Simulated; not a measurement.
Input (B3LYP-D3(BJ)/def2-TZVP):

Input for the program:
```yaml
crystal:
  periodic: [false, false, false]
  atoms:
    - {symbol: C, position_ang: [-0.20275196, -1.77438383, -0.11775255]}
    - {symbol: C, position_ang: [0.88075420, -1.24765456, -0.99248390]}
    - {symbol: C, position_ang: [1.79426889, -0.19679180, -0.31804729]}
    - {symbol: C, position_ang: [1.16520318, 1.18175422, -0.16155439]}
    - {symbol: S, position_ang: [-0.31328909, 1.29257381, 0.89678671]}
    - {symbol: C, position_ang: [-1.53058218, 0.40034018, -0.12420632]}
    - {symbol: C, position_ang: [-1.52628402, -1.11677877, 0.06779840]}
    - {symbol: H, position_ang: [-0.00995590, -2.68413462, 0.43703197]}
    - {symbol: H, position_ang: [0.46519758, -0.80296856, -1.90540239]}
    - {symbol: H, position_ang: [1.51258501, -2.07901642, -1.31510893]}
    - {symbol: H, position_ang: [2.69798940, -0.08144484, -0.92720771]}
    - {symbol: H, position_ang: [2.10965633, -0.56950852, 0.65886919]}
    - {symbol: H, position_ang: [1.87789430, 1.86778461, 0.29940679]}
    - {symbol: H, position_ang: [0.90741727, 1.59612225, -1.13993264]}
    - {symbol: H, position_ang: [-2.50533770, 0.80653306, 0.14831612]}
    - {symbol: H, position_ang: [-1.35337279, 0.67365638, -1.16597918]}
    - {symbol: H, position_ang: [-2.27000864, -1.54032381, -0.62961663]}
    - {symbol: H, position_ang: [-1.90308800, -1.34679287, 1.06851215]}
basis:
  gaussian:
    orbitals: def2-TZVP
hamiltonian:
  xc: b3lyp
  dispersion: d3bj
magnetization: {spin_polarized: true, initial_magnetization: 1}
phonons: {temperatures: {t_min: 298.15, t_max: 298.15, t_step: 100}}
```

Output:

```
Functional definition: B3LYP
integrals: 0.31 GiB planned
1835 factors; their error is unknown
0.40 GiB of the device are held for the grids
2.07 GiB of device memory are held for the factors and their scratch space
mean field: 2.50 GiB planned
mean field evaluation 1: about -17210.2757 eV, gradient 7.1e1 eV
mean field evaluation 2: about -17034.6759 eV, gradient 1.7e2 eV
mean field evaluation 4: about -17235.0012 eV, gradient 2.6e1 eV
mean field evaluation 8: about -17238.8330 eV, gradient 4.9e-1 eV
mean field evaluation 16: about -17238.8065 eV, gradient 1.8e-3 eV
mean field -17238.80650205 eV, -633.5144540674 hartree, gradient 6.3e-5 eV, S^2 0.754240; 0 other end points of the search recorded, 0 dependent functions left out
the calculation of the forces begins
reference -17238.80681833 eV, -633.5144656906 hartree; 32, 31 occupied and 257, 258 virtual orbitals, 1835 factors
these checks for a lower state are left out or cut short: stability, starts, cluster_reference, orbital_swaps, neighbouring_geometries, increment
integrals: 0.31 GiB planned
1835 factors; their error is unknown
0.40 GiB of the device are held for the grids
2.07 GiB of device memory are held for the factors and their scratch space
mean field: 2.50 GiB planned
mean field -17238.80634639 eV, -633.5144483473 hartree, gradient 4.5e-6 eV, S^2 0.754240; 0 other end points of the search recorded, 0 dependent functions left out
the calculation of the forces begins
reference -17238.80666266 eV, -633.5144599699 hartree; 32, 31 occupied and 257, 258 virtual orbitals, 1835 factors
these checks for a lower state are left out or cut short: stability, starts, cluster_reference, orbital_swaps, neighbouring_geometries, increment
integrals: 0.31 GiB planned
1835 factors; their error is unknown
0.40 GiB of the device are held for the grids
2.07 GiB of device memory are held for the factors and their scratch space
mean field: 2.50 GiB planned
mean field evaluation 32: about -17238.8056 eV, gradient 5.0e-1 eV
mean field -17238.80637670 eV, -633.5144494611 hartree, gradient 4.5e-6 eV, S^2 0.754241; 0 other end points of the search recorded, 0 dependent functions left out
the calculation of the forces begins
reference -17238.80669300 eV, -633.5144610849 hartree; 32, 31 occupied and 257, 258 virtual orbitals, 1835 factors
these checks for a lower state are left out or cut short: stability, starts, cluster_reference, orbital_swaps, neighbouring_geometries, increment
integrals: 0.31 GiB planned
1835 factors; their error is unknown
0.40 GiB of the device are held for the grids
2.07 GiB of device memory are held for the factors and their scratch space
mean field: 2.50 GiB planned
mean field -17238.80625368 eV, -633.5144449403 hartree, gradient 4.5e-6 eV, S^2 0.754245; 0 other end points of the search recorded, 0 dependent functions left out
the calculation of the forces begins
reference -17238.80657002 eV, -633.5144565653 hartree; 32, 31 occupied and 257, 258 virtual orbitals, 1835 factors
these checks for a lower state are left out or cut short: stability, starts, cluster_reference, orbital_swaps, neighbouring_geometries, increment
integrals: 0.31 GiB planned
1835 factors; their error is unknown
0.40 GiB of the device are held for the grids
2.07 GiB of device memory are held for the factors and their scratch space
mean field: 2.50 GiB planned
mean field -17238.80647344 eV, -633.5144530161 hartree, gradient 4.5e-6 eV, S^2 0.754236; 0 other end points of the search recorded, 0 dependent functions left out
[...]
these checks for a lower state are left out or cut short: stability, starts, cluster_reference, orbital_swaps, neighbouring_geometries, increment
integrals: 0.31 GiB planned
1835 factors; their error is unknown
0.40 GiB of the device are held for the grids
2.07 GiB of device memory are held for the factors and their scratch space
mean field: 2.51 GiB planned
mean field -17238.80645075 eV, -633.5144521822 hartree, gradient 4.5e-6 eV, S^2 0.754239; 0 other end points of the search recorded, 0 dependent functions left out
the calculation of the forces begins
reference -17238.80676700 eV, -633.5144638044 hartree; 32, 31 occupied and 257, 258 virtual orbitals, 1835 factors
these checks for a lower state are left out or cut short: stability, starts, cluster_reference, orbital_swaps, neighbouring_geometries, increment
integrals: 0.31 GiB planned
1835 factors; their error is unknown
0.40 GiB of the device are held for the grids
2.07 GiB of device memory are held for the factors and their scratch space
mean field: 2.50 GiB planned
mean field -17238.80649992 eV, -633.5144539892 hartree, gradient 4.5e-6 eV, S^2 0.754241; 0 other end points of the search recorded, 0 dependent functions left out
the calculation of the forces begins
reference -17238.80681623 eV, -633.5144656134 hartree; 32, 31 occupied and 257, 258 virtual orbitals, 1835 factors
these checks for a lower state are left out or cut short: stability, starts, cluster_reference, orbital_swaps, neighbouring_geometries, increment
integrals: 0.31 GiB planned
1835 factors; their error is unknown
0.40 GiB of the device are held for the grids
2.07 GiB of device memory are held for the factors and their scratch space
mean field: 2.51 GiB planned
mean field -17238.80644967 eV, -633.5144521427 hartree, gradient 4.5e-6 eV, S^2 0.754238; 0 other end points of the search recorded, 0 dependent functions left out
the calculation of the forces begins
reference -17238.80676594 eV, -633.5144637654 hartree; 32, 31 occupied and 257, 258 virtual orbitals, 1835 factors
these checks for a lower state are left out or cut short: stability, starts, cluster_reference, orbital_swaps, neighbouring_geometries, increment
integrals: 0.31 GiB planned
1835 factors; their error is unknown
0.40 GiB of the device are held for the grids
2.07 GiB of device memory are held for the factors and their scratch space
mean field: 2.50 GiB planned
mean field evaluation 736: about -17238.8065 eV, gradient 4.5e-6 eV
mean field -17238.80646331 eV, -633.5144526438 hartree, gradient 4.5e-6 eV, S^2 0.754243; 0 other end points of the search recorded, 0 dependent functions left out
the calculation of the forces begins
reference -17238.80677960 eV, -633.5144642674 hartree; 32, 31 occupied and 257, 258 virtual orbitals, 1835 factors
these checks for a lower state are left out or cut short: stability, starts, cluster_reference, orbital_swaps, neighbouring_geometries, increment
integrals: 0.31 GiB planned
1835 factors; their error is unknown
0.40 GiB of the device are held for the grids
2.07 GiB of device memory are held for the factors and their scratch space
mean field: 2.50 GiB planned
mean field -17238.80644224 eV, -633.5144518698 hartree, gradient 4.5e-6 eV, S^2 0.754240; 0 other end points of the search recorded, 0 dependent functions left out
the calculation of the forces begins
reference -17238.80675851 eV, -633.5144634923 hartree; 32, 31 occupied and 257, 258 virtual orbitals, 1835 factors
these checks for a lower state are left out or cut short: stability, starts, cluster_reference, orbital_swaps, neighbouring_geometries, increment
integrals: 0.31 GiB planned
1835 factors; their error is unknown
0.40 GiB of the device are held for the grids
2.07 GiB of device memory are held for the factors and their scratch space
mean field: 2.50 GiB planned
mean field -17238.80651109 eV, -633.5144543999 hartree, gradient 4.5e-6 eV, S^2 0.754241; 0 other end points of the search recorded, 0 dependent functions left out
the calculation of the forces begins
reference -17238.80682739 eV, -633.5144660238 hartree; 32, 31 occupied and 257, 258 virtual orbitals, 1835 factors
these checks for a lower state are left out or cut short: stability, starts, cluster_reference, orbital_swaps, neighbouring_geometries, increment
integrals: 0.31 GiB planned
1835 factors; their error is unknown
0.40 GiB of the device are held for the grids
2.07 GiB of device memory are held for the factors and their scratch space
mean field: 2.51 GiB planned
mean field -17238.80645202 eV, -633.5144522291 hartree, gradient 4.5e-6 eV, S^2 0.754240; 0 other end points of the search recorded, 0 dependent functions left out
the calculation of the forces begins
reference -17238.80676829 eV, -633.5144638517 hartree; 32, 31 occupied and 257, 258 virtual orbitals, 1835 factors
these checks for a lower state are left out or cut short: stability, starts, cluster_reference, orbital_swaps, neighbouring_geometries, increment
integrals: 0.31 GiB planned
1835 factors; their error is unknown
0.40 GiB of the device are held for the grids
2.07 GiB of device memory are held for the factors and their scratch space
mean field: 2.50 GiB planned
mean field -17238.80651204 eV, -633.5144544347 hartree, gradient 4.5e-6 eV, S^2 0.754241; 0 other end points of the search recorded, 0 dependent functions left out
the calculation of the forces begins
reference -17238.80682834 eV, -633.5144660584 hartree; 32, 31 occupied and 257, 258 virtual orbitals, 1835 factors
these checks for a lower state are left out or cut short: stability, starts, cluster_reference, orbital_swaps, neighbouring_geometries, increment
integrals: 0.31 GiB planned
1835 factors; their error is unknown
0.40 GiB of the device are held for the grids
2.07 GiB of device memory are held for the factors and their scratch space
mean field: 2.50 GiB planned
mean field evaluation 768: about -17238.8064 eV, gradient 5.8e-4 eV
mean field -17238.80643744 eV, -633.5144516934 hartree, gradient 4.5e-6 eV, S^2 0.754241; 0 other end points of the search recorded, 0 dependent functions left out
the calculation of the forces begins
reference -17238.80675378 eV, -633.5144633186 hartree; 32, 31 occupied and 257, 258 virtual orbitals, 1835 factors
these checks for a lower state are left out or cut short: stability, starts, cluster_reference, orbital_swaps, neighbouring_geometries, increment
integrals: 0.31 GiB planned
1835 factors; their error is unknown
0.40 GiB of the device are held for the grids
2.07 GiB of device memory are held for the factors and their scratch space
mean field: 2.50 GiB planned
mean field -17238.80639504 eV, -633.5144501350 hartree, gradient 4.5e-6 eV, S^2 0.754240; 0 other end points of the search recorded, 0 dependent functions left out
the calculation of the forces begins
reference -17238.80671127 eV, -633.5144617562 hartree; 32, 31 occupied and 257, 258 virtual orbitals, 1835 factors
Total energy: -17239.68111117 eV, -633.5465953600 hartree
Atom 0 at    -0.202752    -1.774384    -0.117753 Å, force     0.001017     0.001213    -0.000080 eV/Å
Atom 1 at     0.880754    -1.247655    -0.992484 Å, force     0.000577    -0.000465    -0.000534 eV/Å
Atom 2 at     1.794269    -0.196792    -0.318047 Å, force    -0.000991    -0.000783     0.000748 eV/Å
Atom 3 at     1.165203     1.181754    -0.161554 Å, force    -0.000387     0.001742     0.000487 eV/Å
Atom 4 at    -0.313289     1.292574     0.896787 Å, force     0.000715    -0.001101    -0.001284 eV/Å
Atom 5 at    -1.530582     0.400340    -0.124206 Å, force     0.001572     0.000500     0.000768 eV/Å
Atom 6 at    -1.526284    -1.116779     0.067798 Å, force    -0.001713    -0.000648    -0.000104 eV/Å
Atom 7 at    -0.009956    -2.684135     0.437032 Å, force    -0.000484     0.000093     0.000074 eV/Å
Atom 8 at     0.465198    -0.802969    -1.905402 Å, force    -0.000140     0.000026     0.000074 eV/Å
Atom 9 at     1.512585    -2.079016    -1.315109 Å, force    -0.000091    -0.000399    -0.000210 eV/Å
Atom 10 at     2.697989    -0.081445    -0.927208 Å, force    -0.000720     0.000154     0.000153 eV/Å
Atom 11 at     2.109656    -0.569509     0.658869 Å, force     0.000251    -0.000238     0.000298 eV/Å
Atom 12 at     1.877894     1.867785     0.299407 Å, force     0.000067     0.000025    -0.000108 eV/Å
Atom 13 at     0.907417     1.596122    -1.139933 Å, force    -0.000146     0.000229    -0.000154 eV/Å
Atom 14 at    -2.505338     0.806533     0.148316 Å, force    -0.000041    -0.000521    -0.000114 eV/Å
Atom 15 at    -1.353373     0.673656    -1.165979 Å, force    -0.000115     0.000046    -0.000274 eV/Å
Atom 16 at    -2.270009    -1.540324    -0.629617 Å, force     0.000365     0.000148     0.000083 eV/Å
Atom 17 at    -1.903088    -1.346793     1.068512 Å, force     0.000263    -0.000022     0.000178 eV/Å
Dipole moment:     0.059236    -0.160275    -0.286812 e Å
Vibrations: 92.73 182.30 235.18 270.01 314.68 320.22 403.15 482.12 551.98 641.12 679.04 772.00 818.03 853.74 892.36 929.57 955.61 998.81 1028.96 1064.14 1151.84 1158.23 1192.96 1200.05 1216.15 1282.56 1302.72 1323.91 1345.03 1369.96 1384.59 1410.56 1459.31 1461.70 1465.05 1479.41 1490.82 2910.70 2989.95 3005.89 3027.05 3034.17 3047.91 3049.80 3065.73 3084.66 3093.37 3169.11 cm⁻¹, zero-point energy 4.256313 eV
```

It need not be the lowest isomer of its formula.
